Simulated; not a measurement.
Al(AsH2)(H)(OMe) (CH₆AlAsO), SMILES [AsH2][AlH][O]C.

The structure is a stationary point at ωB97X-D3(BJ)/def2-SVP. The structure was generated by enumeration; whether it is a known compound was not checked. Other conformers were not sampled.

Two levels are set side by side: PBE/def2-SVPD and CAM-B3LYP/def2-SVPD. Energy differences of separate SCF runs at the same geometry; the states with an electron removed or added have multiplicity 2 and 2. Differences are taken from unrounded values.

```csv
quantity,CAM-B3LYP,PBE,PBE minus CAM-B3LYP
vertical ionisation energy (eV),9.30,8.83,-0.47
vertical singlet–triplet gap (eV),4.73,4.20,-0.53
```
